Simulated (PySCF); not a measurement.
Gas-phase reaction: B + N + 2 H2 → H2BNH2

Energies from PySCF, thermal terms from the rigid-rotor harmonic-oscillator model, ideal gas at 1 bar. † marks an energy on the PBE0/def2-TZVP geometry and frequencies; other levels use their own. MP2 and CCSD(T) freeze the core. 6-31G* has spherical d functions here. Open shells (unrestricted): B (multiplicity 2, electronic degeneracy 6), N (multiplicity 4); the rest are closed-shell singlets. Spin-orbit splitting is ignored; it lowers the true energy and changes the entropy of B. B3LYP is the form with VWN-RPA correlation. H2BNH2: computed as isolated molecules; such fragments, hydroxides, amides, oligomers or adducts are transient or little studied in the gas. MP2 isn't extrapolated to the basis-set limit; its ΔH°(298 K) is -1117.8 kJ in def2-SVP and -1136.6 kJ in def2-TZVPP. CCSD(T) isn't extrapolated to the basis-set limit; its ΔH°(298 K) is -1067.6 kJ in def2-SVP and -1082.3 kJ in def2-TZVPP. The harmonic model lacks anharmonicity and excited electronic states, which grow with temperature; levels with a mode under 35 cm⁻¹ are left out.

ΔH° and ΔS° at 298 K: B3LYP/6-31G* -1128 kJ, -339 J/K; CCSD(T)/def2-SVP† -1068 kJ, -339 J/K; MP2/def2-SVP† -1118 kJ, -339 J/K; PBE0/def2-QZVP† -1170 kJ, -339 J/K; PBE0/def2-SVP† -1190 kJ, -339 J/K; LDA/def2-TZVP† -1359 kJ, -339 J/K.

Q: With the heat capacities included, give log10 K (1 bar) at 600, 800, 1000, 1200, 2500 K from B3LYP/6-31G*, CCSD(T)/def2-SVP†, MP2/def2-SVP†, PBE0/def2-QZVP†, PBE0/def2-SVP†, LDA/def2-TZVP†.

A: 
```json
[
 {"T (K)": "600", "B3LYP/6-31G*": "80.0", "CCSD(T)/def2-SVP†": "74.8", "MP2/def2-SVP†": "79.1", "PBE0/def2-QZVP†": "83.6", "PBE0/def2-SVP†": "85.4", "LDA/def2-TZVP†": "100.2"},
 {"T (K)": "800", "B3LYP/6-31G*": "55.2", "CCSD(T)/def2-SVP†": "51.2", "MP2/def2-SVP†": "54.5", "PBE0/def2-QZVP†": "57.9", "PBE0/def2-SVP†": "59.2", "LDA/def2-TZVP†": "70.3"},
 {"T (K)": "1000", "B3LYP/6-31G*": "40.2", "CCSD(T)/def2-SVP†": "37.1", "MP2/def2-SVP†": "39.7", "PBE0/def2-QZVP†": "42.4", "PBE0/def2-SVP†": "43.5", "LDA/def2-TZVP†": "52.3"},
 {"T (K)": "1200", "B3LYP/6-31G*": "30.3", "CCSD(T)/def2-SVP†": "27.6", "MP2/def2-SVP†": "29.8", "PBE0/def2-QZVP†": "32.1", "PBE0/def2-SVP†": "33.0", "LDA/def2-TZVP†": "40.3"},
 {"T (K)": "2500", "B3LYP/6-31G*": "4.4", "CCSD(T)/def2-SVP†": "3.1", "MP2/def2-SVP†": "4.2", "PBE0/def2-QZVP†": "5.3", "PBE0/def2-SVP†": "5.7", "LDA/def2-TZVP†": "9.2"}
]
```
